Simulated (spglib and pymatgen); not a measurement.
Consider the following.

```xyz
8
Lattice="3.9214 0.0000 0.0000 0.0000 3.9214 0.0000 0.0000 0.0000 9.6731" Properties=species:S:1:pos:R:3 pbc="T T T"
Tm     0.0000     0.0000     0.0000
Bi     1.9607     1.9607     2.4733
Bi     1.9607     1.9607     7.1998
I      0.0000     0.0000     4.8366
O      0.0000     1.9607     1.3498
O      0.0000     1.9607     8.3234
O      1.9607     0.0000     1.3498
O      1.9607     0.0000     8.3234
```

Question: What is the symmetry of this crystal? Give space group, standard cell and sites.

Answer: Tetragonal, point group 4/mmm, Pearson symbol tP8; the primitive cell holds 8 atoms. Sites, in one of the equivalent choices of origin:

Space group P4/mmm (No. 123); a = 3.9214 Å, b = 3.9214 Å, c = 9.6731 Å, α = 90.00°, β = 90.00°, γ = 90.00°

| atom | site | symmetry | x | y | z |
|---|---|---|---|---|---|
| Tm | 1a | 4/mmm | 0.0000 | 0.0000 | 0.0000 |
| Bi | 2h | 4mm | 0.5000 | 0.5000 | 0.2557 |
| I | 1b | 4/mmm | 0.0000 | 0.0000 | 0.5000 |
| O | 4i | 2mm. | 0.0000 | 0.5000 | 0.1395 |

Structure: Materials Project mp-552738, relaxed with DFT. (spglib and pymatgen; tolerance 0.01 Å.)
